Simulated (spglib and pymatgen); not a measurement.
# Mg2GaB2Ir5 in P4/mbm

```cif
data_B4Ga2Ir10Mg4
_chemical_formula_sum 'Mg4 Ga2 B4 Ir10'
_space_group_name_H-M_alt 'P4/mbm'
_space_group_IT_number 127
_space_group_name_Hall '-P 4 2ab'
_cell_length_a 9.49383
_cell_length_b 9.49383
_cell_length_c 2.94113
_cell_angle_alpha 90.000
_cell_angle_beta 90.000
_cell_angle_gamma 90.000
loop_
_atom_site_label
_atom_site_type_symbol
_atom_site_symmetry_multiplicity
_atom_site_Wyckoff_symbol
_atom_site_fract_x
_atom_site_fract_y
_atom_site_fract_z
_atom_site_occupancy
Mg1 Mg 4 g 0.32488 0.17512 0.00000 1
Ga1 Ga 2 a 0.00000 0.00000 0.00000 1
B1 B 4 g 0.12685 0.37315 0.00000 1
Ir1 Ir 2 c 0.00000 0.50000 0.50000 1
Ir2 Ir 8 j 0.07193 0.21484 0.50000 1
```

Question: How many optical modes are there at Γ, of which symmetry, and which show in IR and Raman spectra?

Answer: Point group 4/mmm, 20 atoms in the primitive cell, 60 modes. Γ = 4A1g + 4A2g + 4B1g + 4B2g + 4Eg + 2A1u + 5A2u + 4B1u + B2u + 12Eu. Acoustic: A2u + Eu. IR active: 4A2u + 11Eu. Raman active: 4A1g + 4B1g + 4B2g + 4Eg. Silent: 4A2g + 2A1u + 4B1u + B2u. (Labels as in phonopy's character tables, standard setting.)

The structure is the DFT-relaxed one (GGA, GGA+U or r2SCAN) of Materials Project entry mp-1189749. Worked out with spglib and pymatgen to 0.01 Å.
